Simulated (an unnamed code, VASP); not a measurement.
# Cross-check of W2SeS3 (2H-WSSe under 2H-WS2, AB) between VASP and the unnamed code

Aim: how closely do two programs agree when they are given the same cell, functional and k mesh? Of the first pair: The structure shown is the start of the unnamed-code relaxation below; VASP solves that cell, so the two are compared at the walk's first step.

Method: plane waves, with VASP 6.6.1 beside it; PBE with D3(BJ), in the unnamed code.

## (1) Set-up

The cell holds 6 atoms: 1 Se, 2 W and 3 S. Cell: a = 3.215 Å, b = 3.215 Å, c = 51.180 Å, α = 90.0°, β = 90.0°, γ = 120.0°. Vacuum lies along c.

## (2) the unnamed code: relaxation, PBE with D3(BJ)

The unnamed code runs on its default PAW (the set named soft_2) files.

The two programs are compared at the cell with which this relaxation starts, whose forces are those of its first step.

input.yaml

```yaml
crystal:
  lattice:
    - [3.215, 0.0, 0.0]
    - [-1.6075, 2.7842716732, 0.0]
    - [0.0, 0.0, 51.1804330432]
  atoms:
    - { symbol: Se, position: [0.3333333333, 0.6666666667, 0.4015206355] }
    - { symbol: W, position: [0.0, 0.0, 0.4388536517] }
    - { symbol: S, position: [0.3333333333, 0.6666666667, 0.471954053] }
    - { symbol: S, position: [0.6666666667, 0.3333333333, 0.5305702042] }
    - { symbol: W, position: [0.3333333333, 0.6666666667, 0.5645247843] }
    - { symbol: S, position: [0.6666666667, 0.3333333333, 0.5984793645] }
  periodic: [true, true, false]
kpoints:
  mp_grid: { grid: [12, 12, 1] }
hamiltonian:
  xc: pbe
  dispersion: d3bj
scf:
  occupations: { method: fermi_dirac, width: 0.05 }
  convergence: { dr2_threshold: 1.0e-09 }
relax:
  f_tol: 0.004
  max_steps: 90
  cell: {}
output:
  write_potential: true
  write_density: true
  volumetric_format: npy
```

Run with:

```console
dft run input.yaml --threads 2 --pin off --max-ram 3072MiB --backend cpu --events-out ev --progress --plain --runs-dir out
```

Numbers of over 12 decimals in the logs are rounded to 6 here.

Output:

```text
Warning: relax.cell: scf.convergence.dr2_threshold = 1e-9 eV is looser than the 1.48800743699e-10 eV advised for a relaxation that steers and ends on the stress (1e-10 eV for each atom of the cell: 6, times the square of relax.cell.stress_2d_tol = 0.05 N/m over 20.1 Å (the atoms' height at the walk's start and 5 Å past either face), 2.490e-2 GPa, over a crystal's default 0.05). What an SCF threshold leaves in a stress goes as its square root, and in the free energy as the threshold itself, and one threshold admits the most on a small cell: [figures from the program's tests cut] Set scf.convergence.dr2_threshold to 1.48800743699e-10 eV or tighter. [rest of the remark cut]
Engine: dft, x86_64-unknown-linux-gnu
Pseudopotentials: kind: paw
Pseudopotential: Se, paw, valence charge 16, recommended cutoff 420 eV (normal), Se.paw
Pseudopotential: W, paw, valence charge 14, recommended cutoff 420 eV (normal), W.paw
Pseudopotential: S, paw, valence charge 6, recommended cutoff 420 eV (normal), S.paw
Functional definition: PBE
  parameter kappa = 0.804
  parameter beta = 0.066725
  exchange = pbe_x(kappa = kappa, mu = beta*pi^2/3)
  correlation = pbe_c(beta = beta)
Crystal: 6 atoms, lattice volume = 458.138 Å³
Basis set: ecut = 420 eV, 9111 PW (Γ), exchange–correlation on 48×48×720 points (8 copies of the dense FFT grid, shifted against one another)
Bands: 38, of which v1, the nominal top of the filled ones, is band 31 counted from 1 (30 counted from 0)
Symmetry: 6 space group operations
Space group: P3m1 (ITA 156), of the structure as read, at distance tolerance 7.7e-5 Å
k-points: 19 of 144 (time reversal used)
Non-local potential: Se, projectors of the file, l = 0: 2, l = 1: 2, l = 2: 3, l = 3: 1
Non-local potential: W, projectors of the file, l = 0: 3, l = 1: 2, l = 2: 2, l = 3: 1
Non-local potential: S, projectors of the file, l = 0: 2, l = 1: 2, l = 2: 2
PAW form: soft (Blöchl's): semilocal exchange-correlation on the pseudo side does not see the compensation charge
PAW one-centre angular grid: Se, 590 points (default); XC on 64 Gauss nodes
PAW one-centre angular grid: W, 590 points (default); XC on 64 Gauss nodes
PAW one-centre angular grid: S, 110 points (default); XC on 64 Gauss nodes
Initial density: superposition of atomic densities (neutral atoms: chi_scale 0, normalization atom), corrected by the library's trained network
Initial wavefunctions: pseudopotential atomic-orbital guess
Functional: x = pbe(κ = 0.804, μ = 0.219515), c = pbe(β = 0.066725)
SCF iter   1: F=—  HF=-28950.585218 eV  |F-HF|=—  |Δ(HF+E_count)|=         —  Δρ=3.52e-3  dr2=4.75e-1  ethr=1.77e-3  ⟨swp⟩=13.8  Hψ=4698  notcnv=0
preconditioner: auto → Resta (q_TF=auto, 1.955 Å⁻¹)  ε∞=2.8  [insulator: Δε(μ)=0.981 eV  Ē_g=7.737 eV  σ=0.050 eV  W_gap=1.00  n_scr=30 (ndim 8)  ℏωp=10.4 eV  f_vac=0.729  D(μ)=0.00/eV (n_scr^D=0)  ε∞_Penn≈2.8  vacuum switching on, ρ_ref=4.3e-3 e/Å³]
SCF iter   2: F=—  HF=-28950.666575 eV  |F-HF|=—  |Δ(HF+E_count)|=   8.14e-2  Δρ=5.22e-3  dr2=1.48e0  ethr=7.67e-4  ⟨swp⟩=4.0  Hψ=1345  notcnv=0  defer=26  recentre
SCF iter   3: F=—  HF=-28950.560872 eV  |F-HF|=—  |Δ(HF+E_count)|=   1.06e-1  Δρ=1.64e-3  dr2=1.44e-2  ethr=7.67e-4  ⟨swp⟩=3.5  Hψ=1400  notcnv=0  defer=26
SCF iter   4: F=—  HF=-28950.569105 eV  |F-HF|=—  |Δ(HF+E_count)|=   8.23e-3  Δρ=9.30e-4  dr2=2.72e-2  ethr=2.32e-5  ⟨swp⟩=3.7  Hψ=1772  notcnv=0  defer=26
SCF iter   5: F=—  HF=-28950.567236 eV  |F-HF|=—  |Δ(HF+E_count)|=   1.87e-3  Δρ=3.05e-4  dr2=1.99e-3  ethr=2.32e-5  ⟨swp⟩=2.5  Hψ=1018  notcnv=0  defer=26
SCF iter   6: F=—  HF=-28950.567020 eV  |F-HF|=—  |Δ(HF+E_count)|=   2.16e-4  Δρ=1.54e-4  dr2=2.99e-4  ethr=3.21e-6  ⟨swp⟩=3.1  Hψ=1220  notcnv=0  defer=26
SCF iter   7: F=—  HF=-28950.566997 eV  |F-HF|=—  |Δ(HF+E_count)|=   2.32e-5  Δρ=8.81e-5  dr2=1.21e-4  ethr=4.83e-7  ⟨swp⟩=2.8  Hψ=1405  notcnv=0  defer=26
SCF iter   8: F=—  HF=-28950.566987 eV  |F-HF|=—  |Δ(HF+E_count)|=   9.90e-6  Δρ=1.81e-5  dr2=2.23e-6  ethr=1.94e-7  ⟨swp⟩=3.1  Hψ=1146  notcnv=0  defer=26
SCF iter   9: F=—  HF=-28950.566893 eV  |F-HF|=—  |Δ(HF+E_count)|=   9.38e-5  Δρ=1.75e-5  dr2=5.42e-6  ethr=3.60e-9  ⟨swp⟩=3.4  Hψ=1700  notcnv=0  defer=26
SCF iter  10: F=—  HF=-28950.566892 eV  |F-HF|=—  |Δ(HF+E_count)|=   5.73e-7  Δρ=5.64e-6  dr2=4.77e-7  ethr=3.60e-9  ⟨swp⟩=2.6  Hψ=1082  notcnv=0  defer=26
[...]
SCF 5 converged in 12 iterations: F = -28951.612387 eV  dr2 = 9.11e-10
relax step   5: F+E_penalty+E_count = -28951.61238740 eV  Δ(F+E_penalty+E_count) = -2.571e-3 eV  max|allowed force component| = 4.336e-3 eV/Å  Δτ_max = 0.0392 Å  P = +0.088 N/m  Ω = 450.388 Å³  energy of the carried Pulay correction = +2.842e-4 eV  fix = [c, alpha, beta]  reactions: c +0.000 N/m  (12 SCF iters, accepted)
[...]
relax step   6: F+E_penalty+E_count = -28951.61251342 eV  Δ(F+E_penalty+E_count) = -1.260e-4 eV  max|allowed force component| = 3.254e-3 eV/Å  Δτ_max = 0.0134 Å  P = -0.007 N/m  Ω = 450.699 Å³  energy of the carried Pulay correction = +2.727e-4 eV  fix = [c, alpha, beta]  reactions: c -0.000 N/m  (11 SCF iters, accepted)
[...]
relax step   7: F+E_penalty+E_count = -28951.61219146 eV  Δ(F+E_penalty+E_count) = +3.220e-4 eV  max|allowed force component| = 3.195e-3 eV/Å  Δτ_max = 0.0000 Å  P = -0.003 N/m  Ω = 450.699 Å³  fix = [c, alpha, beta]  reactions: c -0.000 N/m  stress off target by 2.55e-3 N/m on what of the cell is left free  SCF on the basis re-selected at this cell (its energy is not comparable with the rows above)  (5 SCF iters)
basis re-selected at this cell: Δ(F+E_penalty+E_count) = +3.220e-4 eV, ΔP = +0.005 N/m vs the last step (what re-selecting the basis moved, of the pressure what is left beyond the Pulay correction that the steps carried, after the strain that the cell walked since its last selection, with what the two solves' SCF thresholds leave and, on support functions, any second-order correction that the steps lacked; it is no m [...]
SCF converged after 5 iterations
Free energy (F): -28951.612191 eV
Harris-Foulkes:  -28951.612191 eV  (|F-HF|=2.40e-10)
Internal energy: -28951.612191 eV  (E = F + TS)
E sigma→0 (E₀):  -28951.612191 eV
Entropy (-TS):   -0.000000 eV (-0.000 meV/atom)
Fermi energy:    -4.278206 eV
--- Per-component energies (eV) ---
  E_band       = -1754.356269
  E_kinetic    = 1344.911312
  E_local      = -354819.287239  (includes V_loc(G=0)·N_el)
  E_nonlocal   = -509.024383
  E_hartree    = 176558.419095
  E_xc         = -931.797026
  E_vxc        = -841.330639  (∫ρ·V_xc dr)
  E_paw        = -20837.387916  (= ΣΔE_a)
  E_vpaw       = -46.460055  (= ΣTr[D̂ρ^β])
  E_aug_tail   = -0.000717  (compensation charges beyond the density's cutoff)
  E_ewald      = 170244.823581
  E_disp       = -2.268898  (pairwise vdW)
  E_smearing   = -0.000000  (= −TS)
  E_closure    = -0.000000  (closes the sum)
  Σ components = -28951.612191   (vs F -28951.612191, Δ=0.00e0)
--- Forces (eV/Å), atoms counted from 1 ---
  atom   1  Se     0.00000000    -0.00000000     0.00090461
  atom   2  W      0.00000000     0.00000000    -0.00104062
  atom   3  S      0.00000000     0.00000000    -0.00149430
  atom   4  S      0.00000000    -0.00000000     0.00319410
  atom   5  W      0.00000000     0.00000000     0.00142551
  atom   6  S      0.00000000     0.00000000    -0.00299268
  max |Σ_I F_I| component: 3.38e-6 eV/Å
--- 2D stress c σ (N/m, compression-positive) ---
       -0.002550       0.000000      -0.000000
       -0.000000      -0.002550       0.000000
       -0.000000       0.000000      -0.000000
  P = ½ c Tr σ = -0.0025 N/m
--- Band table (eV; the first three rows and the last of 19) ---
  k-point 0: bands = [... 27 lower, -6.4477, -6.4477, -5.7279, -4.8157, -2.5448, -2.5448, -2.4144, -2.4144, ... 3 higher]
  k-point 1: bands = [... 27 lower, -6.6053, -6.5125, -5.7357, -4.9974, -2.6311, -2.6012, -2.5033, -2.4648, ... 3 higher]
  k-point 2: bands = [... 27 lower, -6.8683, -6.6536, -5.8764, -5.5258, -3.1843, -2.8892, -2.7232, -2.5934, ... 3 higher]
  k-point 18: bands = [... 27 lower, -7.7811, -7.7316, -5.4103, -5.3160, -3.6171, -3.3700, -2.3766, -2.1010, ... 3 higher]
  the weakly bound empty levels are not read free of the cell's end (no_gap_told)
--- Relaxed structure (6 steps of the walk, 5 accepted, 1 SCFs on fresh bases) ---
  F+E_penalty+E_count = -28951.61219146 eV   max|allowed force component| = 3.195e-3 eV/Å   (the final SCF, on the basis selected at the relaxed cell)
  cell:  # Å, volume = 450.6987 Å³
    - [3.188790, 0, 0]
    - [-1.594395, 2.761573, 0]
    - [0, 0, 51.1804330432]
  atoms:
    - { symbol: Se, position: [0.333333, 0.666667, 0.409080] }
    - { symbol: W, position: [-1.3743839935868241e-17, -3.3923481307901146e-17, 0.442893] }
    - { symbol: S, position: [0.333333, 0.666667, 0.473183] }
    - { symbol: S, position: [0.666667, 0.333333, 0.529697] }
    - { symbol: W, position: [0.333333, 0.666667, 0.560233] }
    - { symbol: S, position: [0.666667, 0.333333, 0.590816] }
```

Elapsed: 5.6 min, on 2 threads of Intel Xeon at 2.50GHz (Skylake/Cascade Lake), shared host; peak memory 0.81 GiB.

## (3) VASP: single point, PBE with D3(BJ), start cell, pair 1

The same cell, functional, mesh and smearing now go to VASP, with its own data sets.

Lines of VASP's logs that name or quote its potential files are left out.

INCAR

```
SYSTEM = W2SeS3
PREC = Accurate
ENCUT = 520
EDIFF = 1E-06
NELM = 120
ISMEAR = -1
SIGMA = 0.05
LREAL = .FALSE.
ALGO = Normal
GGA = PE
IVDW = 12
NBANDS = 24
LASPH = .TRUE.
LORBIT = 11
LWAVE = .FALSE.
LCHARG = .FALSE.
ISIF = 2
LDIPOL = .TRUE.
IDIPOL = 3
DIPOL = 0.5 0.5 0.501
LVHAR = .TRUE.
GGA_COMPAT = .FALSE.
EFERMI = MIDGAP
NELMDL = -8
KPAR = 2
```

POSCAR

```
W2SeS3
1.0
    3.2150000000      0.0000000000      0.0000000000
   -1.6075000000      2.7842720000      0.0000000000
    0.0000000000      0.0000000000     51.1804330000
Se W S
1 2 3
Direct
    0.3333332735      0.6666665469      0.4015206358
    0.0000000000      0.0000000000      0.4388536533
    0.3333332735      0.6666665469      0.5645247863
    0.3333332735      0.6666665469      0.4719540571
    0.6666667265      0.3333334531      0.5305702083
    0.6666667265      0.3333334531      0.5984793642
```

KPOINTS

```
Automatic mesh
0
Gamma
12 12 1
0 0 0
```

PAW data sets: Se, W and S (PBE family, release 64).

Run with:

```console
mpirun -np 2 vasp_std
```

Output:

```text
[banner, memory and clock lines left out]
running    2 mpi-ranks, on    1 nodes
 distrk:  each k-point on    1 cores,    2 groups
 distr:  one band on    1 cores,    1 groups

 POSCAR found type information on POSCAR SeW S
 POSCAR found :  3 types and       6 ions
 LDA part: xc-table for (Slater+PW92), standard interpolation
|                                                                             |
|           W    W    AA    RRRRR   N    N  II  N    N   GGGG   !!!           |
|           W    W   A  A   R    R  NN   N  II  NN   N  G    G  !!!           |
|           W    W  A    A  R    R  N N  N  II  N N  N  G       !!!           |
|           W WW W  AAAAAA  RRRRR   N  N N  II  N  N N  G  GGG   !            |
|           WW  WW  A    A  R   R   N   NN  II  N   NN  G    G                |
|           W    W  A    A  R    R  N    N  II  N    N   GGGG   !!!           |
|                                                                             |
|     One of the lattice vectors is very long (>50 A), but AMIN is rather     |
|     large. This can spoil convergence since charge sloshing might occur     |
|     along the long lattice vector. If problems with convergence are         |
|     observed, try to decrease AMIN to a smaller value (e.g. 0.01).          |
|     Note: This warning only applies if the self-consistency cycle is        |
|     used.                                                                   |
|                                                                             |

 POSCAR, INCAR and KPOINTS ok, starting setup
 FFT: planning ... GRIDC
 FFT: planning ... GRID_SOFT
 FFT: planning ... GRID
 WAVECAR not read
 entering main loop
       N       E                     dE             d eps       ncg     rms          rms(c)
DAV:   1     0.285635983054E+03    0.28564E+03   -0.11722E+04   912   0.108E+03
DAV:   2    -0.315498292279E+01   -0.28879E+03   -0.27577E+03  1464   0.203E+02
DAV:   3    -0.472548704880E+02   -0.44100E+02   -0.43705E+02  1160   0.936E+01
DAV:   4    -0.485304046276E+02   -0.12755E+01   -0.12682E+01  1248   0.197E+01
DAV:   5    -0.485749648173E+02   -0.44560E-01   -0.44503E-01  1352   0.341E+00
DAV:   6    -0.485762893245E+02   -0.13245E-02   -0.13239E-02  1272   0.607E-01
DAV:   7    -0.485763516864E+02   -0.62362E-04   -0.62355E-04  1416   0.117E-01
DAV:   8    -0.485763541968E+02   -0.25103E-05   -0.25099E-05  1184   0.179E-02    0.294E+01
DAV:   9    -0.461717168465E+02    0.24046E+01   -0.17383E+01  1304   0.194E+01    0.132E+01
DAV:  10    -0.459142119344E+02    0.25750E+00   -0.11411E+01  1264   0.170E+01    0.883E+00
DAV:  11    -0.453543669300E+02    0.55985E+00   -0.18931E+00  1264   0.778E+00    0.127E+00
DAV:  12    -0.453507317550E+02    0.36352E-02   -0.21387E-01  1264   0.271E+00    0.502E-01
DAV:  13    -0.453484299627E+02    0.23018E-02   -0.31800E-02  1280   0.113E+00    0.339E-01
DAV:  14    -0.453477527803E+02    0.67718E-03   -0.57528E-03  1328   0.384E-01    0.273E-01
[...]
DAV:  23    -0.453473636460E+02   -0.37821E-04   -0.12411E-06   848   0.394E-03    0.197E-03
DAV:  24    -0.453473886112E+02   -0.24965E-04   -0.92648E-07   808   0.339E-03    0.182E-03
DAV:  25    -0.453473969539E+02   -0.83427E-05   -0.12917E-07   608   0.192E-03    0.173E-03
DAV:  26    -0.453474070851E+02   -0.10131E-04   -0.18690E-07   688   0.139E-03    0.753E-04
DAV:  27    -0.453474102155E+02   -0.31303E-05   -0.76025E-08   608   0.110E-03    0.518E-04
DAV:  28    -0.453474123977E+02   -0.21822E-05   -0.44000E-08   536   0.807E-04    0.244E-04
DAV:  29    -0.453474148315E+02   -0.24338E-05   -0.61635E-08   600   0.689E-04    0.350E-04
DAV:  30    -0.453474150748E+02   -0.24322E-06   -0.93002E-09   504   0.357E-04
   1 F= -.47453867E+02 E0= -.47453866E+02  d E =-.122344E-05
```

From OUTCAR (step 3):

```text
ion  position               nearest neighbor table
   1  0.333  0.667  0.402-   2 2.66   2 2.66   2 2.66
   2  0.000  0.000  0.439-   4 2.51   4 2.51   4 2.51   1 2.66   1 2.66   1 2.66
   3  0.333  0.667  0.565-   6 2.54   6 2.54   5 2.54   5 2.54   6 2.54   5 2.54
   4  0.333  0.667  0.472-   2 2.51   2 2.51   2 2.51
   5  0.667  0.333  0.531-   3 2.54   3 2.54   3 2.54
   6  0.667  0.333  0.598-   3 2.54   3 2.54   3 2.54

  LATTYP: Found a hexagonal cell.
 ALAT       =     3.2150000000
 C/A-ratio  =    15.9192637636

 Subroutine GETGRP returns: Found  6 space group operations
 (whereof  6 operations were pure point group operations)

The static configuration has the point symmetry C_3v.

 Found     19 irreducible k-points:

   k-points           NKPTS =     19   k-points in BZ     NKDIM =     19   number of bands    NBANDS=     24

   dimension x,y,z NGX =    24 NGY =   24 NGZ =  384
   dimension x,y,z NGXF=    48 NGYF=   48 NGZF=  768

   ENCUT  =  520.0 eV  38.22 Ry    6.18 a.u.   5.98  5.98 95.16*2*pi/ulx,y,z

   NELECT =      36.0000    total number of electrons

 k-points in reciprocal lattice and weights: Automatic mesh
   0.00000000  0.00000000  0.00000000       0.007
   0.08333333  0.00000000  0.00000000       0.042
   0.16666667  0.00000000  0.00000000       0.042
   0.25000000 -0.00000000  0.00000000       0.042
   0.33333333  0.00000000  0.00000000       0.042
   0.41666667  0.00000000  0.00000000       0.042
   0.50000000 -0.00000000  0.00000000       0.021
   0.08333333  0.08333333  0.00000000       0.042
   0.16666667  0.08333333  0.00000000       0.083
[...]
0.33333333  0.25000000  0.00000000       0.083
   0.33333333  0.33333333  0.00000000       0.014

 dipolmoment           0.000000      0.000000      0.035574 electrons x Angstroem

 average (electrostatic) potential at core
       1 -60.8639       2 -48.5958       3 -48.7507       4 -94.0858       5 -94.0958
       6 -94.0786

 E-fermi :  -2.0576

 k-point     1 :       0.0000    0.0000    0.0000
  band No.  band energies     occupation
    ...
     14      -3.6275      2.00000
     15      -3.4775      2.00000
     16      -3.1686      2.00000
     17      -3.1686      2.00000
     18      -2.7467      2.00000
     19      -0.2145      0.00000
     20      -0.2145      0.00000
     21      -0.0001      0.00000
     22      -0.0001      0.00000
     23       0.0659      0.00000
    ...

 k-point     2 :       0.0833    0.0000    0.0000
  band No.  band energies     occupation
    ...
     14      -3.7435      2.00000
     15      -3.4781      2.00000
     16      -3.3545      2.00000
     17      -3.3066      2.00000
     18      -2.8206      2.00000
     19      -0.4644      0.00000
     20      -0.2887      0.00000
     21      -0.2844      0.00000
     22      -0.0864      0.00000
     23      -0.0169      0.00000
    ...

 k-point     3 :       0.1667    0.0000    0.0000
  band No.  band energies     occupation
    ...
     14      -4.0810      2.00000
     15      -3.9608      2.00000
     16      -3.5128      2.00000
     17      -3.4506      2.00000
     18      -3.1295      2.00000
     19      -1.0307      0.00000
     20      -0.7759      0.00000
     21      -0.4419      0.00000
     22      -0.2175      0.00000
     23      -0.1551      0.00000
    ...

 Edisp (eV)   -2.10645

  Total      -7.90976    -7.90976   -19.64286     0.00000     0.00000     0.00000
  in kB     -27.66160   -27.66161   -68.69397     0.00000     0.00000     0.00000
  external pressure =      -41.34 kB  Pullay stress =        0.00 kB

  energy-cutoff  :      520.00
  volume of cell :      458.14
      direct lattice vectors                 reciprocal lattice vectors
     3.215000000  0.000000000  0.000000000     0.311041991  0.179580156  0.000000000
    -1.607500000  2.784272000  0.000000000     0.000000000  0.359160312  0.000000000
     0.000000000  0.000000000 51.180433000     0.000000000  0.000000000  0.019538717

 POSITION                                       TOTAL-FORCE (eV/Angst)
 -----------------------------------------------------------------------------------
      0.00000      1.85618     20.55000         0.000000      0.000000      2.640739
      0.00000      0.00000     22.46072        -0.000000      0.000000     -0.115586
      0.00000      1.85618     28.89262        -0.000000      0.000000     -0.019886
      0.00000      1.85618     24.15481        -0.000000     -0.000000     -2.466530
      1.60750      0.92809     27.15481         0.000000      0.000000      2.858252
      1.60750      0.92809     30.63043        -0.000000     -0.000000     -2.896989
 -----------------------------------------------------------------------------------
    total drift:                                0.000000     -0.000059      0.000020

  FREE ENERGIE OF THE ION-ELECTRON SYSTEM (eV)
  ---------------------------------------------------
  free  energy   TOTEN  =       -47.4538669203 eV

  energy  without entropy=      -47.4538656969  energy(sigma->0) =      -47.45386631

 vacuum level on the upper side and lower side of the slab         2.957         2.237

 total charge
# of ion       s       p       d       tot
------------------------------------------
    1        1.482   2.272   0.052   3.805
    2        0.502   0.560   3.983   5.045
    3        0.501   0.569   3.944   5.014
    4        1.364   2.289   0.000   3.653
    5        1.367   2.275   0.000   3.642
    6        1.364   2.277   0.000   3.641
--------------------------------------------------
tot          6.580  10.241   7.979  24.800

[... 3 further parts left out ...]
```

[end of part 1 of 2]

[Lines on the potential files, build, host, timing and source positions are cut from VASP's logs without a mark.]

[Logs are printed without paths, hosts, clocks, repeated set-up lines and the standing remarks that a program may print on its own settings, such as how far it seeks lower states.]

[Hosts, paths, dates, database ids (printed as entryN), source tags and the programs' standing remarks are cut or masked in the printed files.]

[VASP runs that did not converge can be left out without a line of their own.]
